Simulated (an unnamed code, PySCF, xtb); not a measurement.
Gas-phase reaction in SMILES: C=C(Cl)Cl + 2 C (CH4) → C=C (C2H4) + 2 CCl (CH3Cl)
Geometries: B3LYP-D3(BJ)/def2-TZVP minima from the unnamed code. Unstable Hartree-Fock reference: C=C(Cl)Cl.
Geometry of the first species:
```xyz
6

C     -1.7321    -0.0381     0.2072
C     -0.4194    -0.0092     0.0502
Cl     0.5580    -1.4386     0.0439
Cl     0.4690     1.4611    -0.1668
H     -2.3035     0.8781     0.2047
H     -2.2465    -0.9781     0.3396
```
Charge 0, spin multiplicity 1.

Quantity: bond separation energy (enthalpy at 298 K, with B3LYP-D3(BJ) rigid-rotor harmonic-oscillator terms from PySCF), in kcal/mol. Valence correlation only, unless marked. Spin-orbit coupling is left out. No relativistic terms. Basis-set limits of correlation are two-point, X^-3; Hartree-Fock from the larger set. The bracket is a focal-point correction in the basis named.

From measured enthalpies of formation at 298 K: 8.0 kcal/mol (C=C(Cl)Cl 0.7, CRC Handbook; C (CH4) -17.8, ATcT 1.112; C=C (C2H4) 12.6, ATcT 1.112; CCl (CH3Cl) -19.7, ATcT 1.112). It holds spin-orbit effects, which the calculations lack, and core correlation, which the frozen-core levels lack. This is an older compilation, not checked against later work.

```csv
level,program,bond separation energy (kcal/mol),error against measurement
GFN1-xTB,xtb,20.2,12.2
HF/aug-cc-pV(D+d)Z,unnamed code,-1.3,-9.3
PBE0/def2-SVP,unnamed code,10.6,2.6
r2SCANh/def2-TZVPD,unnamed code,9.6,1.6
RPA@PBE/cc-pV(Q+d)Z,unnamed code,5.8,-2.2
SCS-MP2/cc-pV(Q+d)Z,unnamed code,7.8,-0.2
CCSD/STO-3G,unnamed code,5.4,-2.6
CCSD/cc-pwCVTZ,unnamed code,6.3,-1.7
"RI-MP2/CBS(aug-cc-pV(T+d)Z,aug-cc-pV(Q+d)Z)+[CCSD(T)-MP2]/aug-cc-pV(D+d)Z",unnamed code,7.9,-0.1
"CCSD(T)/CBS(cc-pV(T+d)Z,cc-pV(Q+d)Z)",unnamed code,7.4,-0.6
```
